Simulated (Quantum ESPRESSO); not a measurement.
## How field gradients follow strain in Rb₂LiYF₆ (Fm-3m)

```
LiRb2YF6
1.0
    0.00000     4.35662     4.35662
    4.35662     0.00000     4.35662
    4.35662     4.35662     0.00000
Rb Li Y F
2 1 1 6
Direct
  0.75000   0.75000   0.75000
  0.25000   0.25000   0.25000
  0.50000   0.50000   0.50000
  0.00000   0.00000   0.00000
  0.74929   0.25071   0.25071
  0.25071   0.74929   0.74929
  0.25071   0.74929   0.25071
  0.74929   0.25071   0.74929
  0.25071   0.25071   0.74929
  0.74929   0.74929   0.25071
```
The cell was made here from a computed Materials Project entry: atoms relaxed in the unchanged cell (PBE without dispersion, pw.x of a modified build of Quantum ESPRESSO, symmetry kept). The parent is Rb2LiYF6 in Fm-3m; whether this form has been observed was not checked. Stability against distortions was not tested. The run has no spin polarisation.

The last row's change in full: strained by +2 % along the cube axis and by -1 % across it, atoms relaxed (PBE, pw.x of Quantum ESPRESSO); the other rows go along the same path.

Method: field gradients by the PAW reconstruction of the field gradient on a scalar-relativistic PBE ground state (Quantum ESPRESSO, JTH datasets), 22.5 Ha, k-mesh 5×5×5 through Γ. Values are those of the named site's first atom. Cores are frozen. Against all-electron runs on small test molecules, this scheme's |Vzz| missed by +6 % on Li, −6 to +4 % (−29 % in KF) on F. Rb, Y had no test against all-electron runs.

```
axial strain (%)  Vzz Rb (a.u.)  Vzz Li (a.u.)  Vzz F1 (a.u.)  Vzz F2 (a.u.)
----------------  -------------  -------------  -------------  -------------
-2                       -0.002         -0.008          0.167          0.190
0                         0.000          0.000          0.177          0.177
+2                        0.009          0.008          0.183          0.159
```

As single numbers, gradients under 0.02 a.u. lie near what cutoff and mesh leave (some 0.003 a.u. in our sweeps); these rows share cutoff and mesh counts, so their differences are steadier.
